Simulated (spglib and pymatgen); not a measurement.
```cif
data_Ce3Hg3Pd3
_chemical_formula_sum 'Ce3 Hg3 Pd3'
_space_group_name_H-M_alt 'P-62m'
_space_group_IT_number 189
_space_group_name_Hall 'P -6 -2'
_cell_length_a 7.80683
_cell_length_b 7.80683
_cell_length_c 3.96341
_cell_angle_alpha 90.000
_cell_angle_beta 90.000
_cell_angle_gamma 120.000
loop_
_atom_site_label
_atom_site_type_symbol
_atom_site_symmetry_multiplicity
_atom_site_Wyckoff_symbol
_atom_site_fract_x
_atom_site_fract_y
_atom_site_fract_z
_atom_site_occupancy
Ce1 Ce 3 g 0.39931 0.39931 0.50000 1
Hg1 Hg 3 f 0.00000 0.26275 0.00000 1
Pd1 Pd 2 c 0.33333 0.66667 0.00000 1
Pd2 Pd 1 b 0.00000 0.00000 0.50000 1
```

Question: Decompose the zone-centre vibrations into irreducible representations and say which are IR or Raman active.

Answer: Point group -6m2, 9 atoms in the primitive cell, 27 modes. Γ = 2A1' + 2A2' + 7E' + A1'' + 4A2'' + 2E''. Acoustic: E' + A2''. IR active: 6E' + 3A2''. Raman active: 2A1' + 6E' + 2E''. Silent: 2A2' + A1''. (Labels as in phonopy's character tables, standard setting.)

Coordinates from mp-1079310 of the Materials Project (computed, not measured). Worked out with spglib and pymatgen to 0.01 Å.
